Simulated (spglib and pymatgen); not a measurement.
Simulated powder pattern, Fe Kα, λ = 1.93735 Å (kinematic, ideal powder, no thermal factors, no anomalous dispersion; the 14 strongest lines at most, above 1 %, up to 2θ = 90°):

```
2θ (°)  I/Imax (%)
------  ----------
30.09          100
34.88           30
50.16           53
59.61           46
62.55          7.9
73.66          8.8
81.57           20
84.16           11
```

Question: Pick the candidate that matches the pattern.
A. MgTe, F-43m (No. 216), a = b = c = 6.4640 Å, α = β = γ = 90.00°
B. CdTe, F-43m (No. 216), a = b = c = 6.5642 Å, α = β = γ = 90.00°
C. MgTe2, Pa-3 (No. 205), a = b = c = 7.0874 Å, α = β = γ = 90.00°
D. BeTe, F-43m (No. 216), a = b = c = 5.6629 Å, α = β = γ = 90.00°

Answer: A, MgTe, F-43m (No. 216), a = b = c = 6.4640 Å, α = β = γ = 90.00°

Other candidates: MgTe2, DFT-relaxed, Materials Project mp-2604; CdTe, DFT-relaxed, Materials Project mp-406; BeTe, DFT-relaxed, Materials Project mp-252.

Structure: Materials Project mp-13033, relaxed with DFT. Worked out with spglib and pymatgen to 0.01 Å.
